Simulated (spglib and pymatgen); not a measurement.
Space group P-1 (No. 2); a = 5.9282 Å, b = 8.4377 Å, c = 9.3747 Å, α = 96.96°, β = 104.17°, γ = 110.19°

```csv
atom,site,symmetry,x,y,z
Sr,2i,1,0.6638,0.7969,0.0381
Sn,1c,-1,0.0000,0.5000,0.0000
H,2i,1,0.2125,0.4834,0.7859
H,2i,1,0.3093,0.7302,0.2500
H,2i,1,0.2091,0.4046,0.2333
H,2i,1,0.2199,0.8976,0.1380
H,2i,1,0.2338,0.0615,0.2422
H,2i,1,0.8635,0.2001,0.1449
H,2i,1,0.6866,0.1318,0.2453
H,2i,1,0.0043,0.8509,0.3937
H,2i,1,0.2609,0.1607,0.5994
Se,2i,1,0.2157,0.5126,0.5171
Se,2i,1,0.5973,0.1919,0.4771
O,2i,1,0.7385,0.5096,0.1059
O,2i,1,0.2840,0.7250,0.1421
O,2i,1,0.1225,0.3442,0.1281
O,2i,1,0.1580,0.9940,0.1382
O,2i,1,0.6936,0.1172,0.1414
O,2i,1,0.1524,0.1434,0.6643
```

Which lines does a powder of this crystal give with Cu Kα radiation (λ = 1.54184 Å)?

Simulated powder pattern, Cu Kα, λ = 1.54184 Å (kinematic, ideal powder, no thermal factors, no anomalous dispersion; the 30 strongest lines at most, above 1 %, up to 2θ = 90°):

```
2θ (°)  I/Imax (%)       hkl
------  ----------  --------
9.99            11     (001)
11.47           23     (010)
16.20           19  (1 -1 0)
20.06          100     (002)
20.75           25  (0 -1 2)
22.06           11     (101)
22.59           19  (1 1 -1)
22.63           32  (1 -2 0)
23.78           21  (-1 1 2)
23.80           13     (110)
28.80           11     (111)
30.24           40  (-2 1 1)
30.39           16  (1 -2 2)
30.44           14  (-1 2 2)
33.00           15  (1 -3 1)
33.45          9.9  (1 2 -2)
33.66          9.3     (120)
34.89           28     (030)
35.19           24  (2 -1 1)
36.16           11     (112)
36.22           12  (0 -3 2)
37.88           20  (-2 1 3)
38.04           11  (-2 0 3)
39.75           12  (0 -1 4)
42.83           12  (1 -3 3)
44.57           18     (032)
46.25           12  (2 2 -1)
47.41          9.1  (-2 4 1)
49.41          9.1  (-3 3 1)
49.52          8.9  (2 -1 3)
```

Coordinates from mp-1198097 of the Materials Project (computed, not measured). Worked out with spglib and pymatgen to 0.01 Å.
